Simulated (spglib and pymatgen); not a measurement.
Dy$_{6}$GaCo$_{2}$: a form to analyse

```cif
data_Co8Dy24Ga4
_chemical_formula_sum 'Dy24 Ga4 Co8'
_space_group_name_H-M_alt 'Immm'
_space_group_IT_number 71
_space_group_name_Hall '-I 2 2'
_cell_length_a 9.27496
_cell_length_b 9.54435
_cell_length_c 9.93057
_cell_angle_alpha 90.000
_cell_angle_beta 90.000
_cell_angle_gamma 90.000
loop_
_atom_site_label
_atom_site_type_symbol
_atom_site_symmetry_multiplicity
_atom_site_Wyckoff_symbol
_atom_site_fract_x
_atom_site_fract_y
_atom_site_fract_z
_atom_site_occupancy
Dy1 Dy 8 l 0.00000 0.30023 0.26718 1
Dy2 Dy 8 m 0.19281 0.00000 0.32155 1
Dy3 Dy 8 n 0.21749 0.18301 0.00000 1
Ga1 Ga 2 b 0.50000 0.00000 0.00000 1
Ga2 Ga 2 d 0.00000 0.50000 0.00000 1
Co1 Co 4 h 0.00000 0.13532 0.50000 1
Co2 Co 4 i 0.00000 0.00000 0.11304 1
```

### Question
Which lines does a powder of this crystal give with Cu Kα1 radiation (λ = 1.54056 Å)?

### Answer
Simulated powder pattern, Cu Kα1, λ = 1.54056 Å (kinematic, ideal powder, no thermal factors, no anomalous dispersion; the 30 strongest lines at most, above 1 %, up to 2θ = 90°):

| 2θ (°) | I/Imax (%) | hkl |
|---|---|---|
| 26.27 | 18 | (202) |
| 28.52 | 17 | (013) |
| 29.46 | 20 | (031) |
| 29.66 | 8.5 | (130) |
| 30.36 | 24 | (310) |
| 32.37 | 100 | (222) |
| 34.56 | 39 | (213) |
| 34.83 | 46 | (132) |
| 35.36 | 36 | (231) |
| 35.74 | 18 | (321) |
| 36.15 | 16 | (004) |
| 37.67 | 7.7 | (040) |
| 38.80 | 21 | (400) |
| 39.87 | 13 | (303) |
| 40.94 | 16 | (024) |
| 44.32 | 6.3 | (323) |
| 54.07 | 8.6 | (404) |
| 54.41 | 12 | (035) |
| 55.52 | 9.9 | (053)+(334) |
| 56.62 | 15 | (350) |
| 56.85 | 7.8 | (503) |
| 57.68 | 6.3 | (424) |
| 57.92 | 7.4 | (060) |
| 58.47 | 7.6 | (325) |
| 59.23 | 8.7 | (206) |
| 59.28 | 14 | (253) |
| 60.67 | 25 | (532) |
| 62.09 | 5.8 | (154) |
| 69.04 | 7.2 | (354) |
| 86.39 | 9.4 | (282) |

The structure is the DFT-relaxed one (GGA, GGA+U or r2SCAN) of Materials Project entry mp-1106164. (spglib and pymatgen; tolerance 0.01 Å.)
